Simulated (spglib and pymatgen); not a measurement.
An unreduced description of a crystal follows.

```
CELL_PARAMETERS angstrom
    -10.36111    -4.25992    -8.52408
     16.44819    -8.45081     7.47737
     -4.51687     3.27066     3.85579
ATOMIC_POSITIONS crystal
  As 0.88518 0.11947 0.67571
  As 0.26538 0.75227 0.58411
  As 0.63258 0.61947 0.17571
  As 0.18268 0.05927 0.10741
  As 0.96788 0.81247 0.15241
  As 0.35728 0.85667 0.10601
  As 0.21468 0.55927 0.60741
  As 0.95658 0.47857 0.49501
  As 0.51798 0.25227 0.08411
  As 0.79328 0.01507 0.15381
  As 0.51568 0.51507 0.65381
  As 0.87118 0.89317 0.26481
  As 0.19398 0.39317 0.76481
  As 0.63488 0.35667 0.60601
  As 0.93588 0.31247 0.65241
  As 0.27938 0.97857 0.99501
  S  0.17488 0.32917 0.96731
  S  0.38828 0.04257 0.79251
  S  0.27058 0.14937 0.94361
  S  0.97568 0.54257 0.29251
  S  0.73178 0.09327 0.15761
  S  0.41878 0.77847 0.10221
  S  0.09158 0.67567 0.95581
  S  0.61198 0.69607 0.80401
  S  0.53858 0.17567 0.45581
  S  0.84358 0.22237 0.81621
  S  0.76228 0.82917 0.46731
  S  0.41698 0.27847 0.60221
  S  0.05898 0.19607 0.30401
  S  0.30698 0.64937 0.44361
  S  0.73358 0.59327 0.65761
  S  0.87998 0.72237 0.31621
```

Q: Reduce this cell to its standard setting and name the space group.

A: Monoclinic, point group 2/m, Pearson symbol mP32; the primitive cell holds 32 atoms. Sites, in one of the equivalent choices of origin:

Space group P2₁/c (No. 14); a = 6.7798 Å, b = 14.0769 Å, c = 9.9735 Å, α = 90.00°, β = 113.66°, γ = 90.00°

| atom | site | symmetry | x | y | z |
|---|---|---|---|---|---|
| As | 4e | 1 | 0.3541 | 0.0160 | 0.1234 |
| As | 4e | 1 | 0.4447 | 0.3612 | 0.0792 |
| As | 4e | 1 | 0.1378 | 0.8737 | 0.3164 |
| As | 4e | 1 | 0.3224 | 0.8386 | 0.0427 |
| S | 4e | 1 | 0.6297 | 0.0009 | 0.3426 |
| S | 4e | 1 | 0.1002 | 0.0182 | 0.2135 |
| S | 4e | 1 | 0.4139 | 0.2765 | 0.2602 |
| S | 4e | 1 | 0.0559 | 0.7937 | 0.1067 |

Coordinates from mp-542810 of the Materials Project (computed, not measured). By spglib and pymatgen, symprec 0.01 Å.
